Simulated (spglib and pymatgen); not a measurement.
Space group P-62m (No. 189); a = 6.9401 Å, b = 6.9401 Å, c = 3.4453 Å, α = 90.00°, β = 90.00°, γ = 120.00°

| atom | site | symmetry | x | y | z |
|---|---|---|---|---|---|
| Zr | 3g | m2m | 0.4037 | 0.4037 | 0.5000 |
| Mo | 3f | m2m | 0.0000 | 0.2514 | 0.0000 |
| P | 2c | -6.. | 0.3333 | 0.6667 | 0.0000 |
| P | 1b | -62m | 0.0000 | 0.0000 | 0.5000 |

Q: Decompose the zone-centre vibrations into irreducible representations and say which are IR or Raman active.

A: Point group -6m2, 9 atoms in the primitive cell, 27 modes. Γ = 2A1' + 2A2' + 7E' + A1'' + 4A2'' + 2E''. Acoustic: E' + A2''. IR active: 6E' + 3A2''. Raman active: 2A1' + 6E' + 2E''. Silent: 2A2' + A1''. (Labels as in phonopy's character tables, standard setting.)

Q: Which tensor components does the point group allow?

A: 
```
Property                                                                                Value
------------------------  -------------------------------------------------------------------
Point group                                                                              -6m2
Centre of inversion                                                                        no
Chiral (Sohncke) group                                                                     no
Spontaneous polarisation                                                            forbidden
Dielectric tensor                                       2 independent; non-zero ε11, ε22, ε33
Piezoelectric tensor                                    1 independent; non-zero d11, d12, d26
Elastic tensor            5 independent; non-zero C11, C12, C13, C22, C23, C33, C44, C55, C66
```

(Cartesian frame: a along x, b in the xy plane; Voigt indices.)

Structure: Materials Project mp-10300, relaxed with DFT. Worked out with spglib and pymatgen to 0.01 Å.
